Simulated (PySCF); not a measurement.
Gas-phase reaction: 2 WF5OH + F2 + 2 WO2F2 = 4 WOF4 + 2 OH

Method: PySCF energies (xtb for GFN2) plus ideal-gas RRHO corrections (1 bar). † marks an energy on the PBE0/def2-TZVP geometry and frequencies; other levels use their own. Open shells (unrestricted): OH (multiplicity 2, electronic degeneracy 4); the rest are closed-shell singlets. GFN2 has no spin-polarisation term. Spin-orbit splitting is ignored; it lowers the true energy and changes the entropy of OH. W: scalar-relativistic def2 core potential, no spin-orbit coupling. WF5OH, WO2F2: computed as isolated molecules; such fragments, hydroxides, amides, oligomers or adducts are transient or little studied in the gas. The harmonic model lacks anharmonicity and excited electronic states, which grow with temperature; levels with a mode under 35 cm⁻¹ are left out. Soft modes under 120 cm⁻¹ make the harmonic entropy rough for WF5OH, WOF4. Warning, point group unlike the PBE0 one: WF5OH, WO2F2 (GFN2-xTB).

ΔH° and ΔS° at 298 K: BLYP/def2-TZVP† -126 kJ, 94 J/K; GFN2-xTB 168 kJ, 106 J/K; HF/def2-TZVP† -435 kJ, 94 J/K; PBE0/def2-TZVP -159 kJ, 94 J/K.

### Question
With the heat capacities included, give log10 K (1 bar) at 600, 1400, 1600, 1800, 2500 K from BLYP/def2-TZVP†, GFN2-xTB, HF/def2-TZVP†, PBE0/def2-TZVP.

### Answer
```json
[
 {"T (K)": "600", "BLYP/def2-TZVP†": "15.9", "GFN2-xTB": "-9.1", "HF/def2-TZVP†": "42.8", "PBE0/def2-TZVP": "18.8"},
 {"T (K)": "1400", "BLYP/def2-TZVP†": "9.4", "GFN2-xTB": "-1.0", "HF/def2-TZVP†": "21.0", "PBE0/def2-TZVP": "10.7"},
 {"T (K)": "1600", "BLYP/def2-TZVP†": "8.8", "GFN2-xTB": "-0.3", "HF/def2-TZVP†": "18.9", "PBE0/def2-TZVP": "9.9"},
 {"T (K)": "1800", "BLYP/def2-TZVP†": "8.3", "GFN2-xTB": "0.3", "HF/def2-TZVP†": "17.2", "PBE0/def2-TZVP": "9.2"},
 {"T (K)": "2500", "BLYP/def2-TZVP†": "7.1", "GFN2-xTB": "1.5", "HF/def2-TZVP†": "13.6", "PBE0/def2-TZVP": "7.8"}
]
```
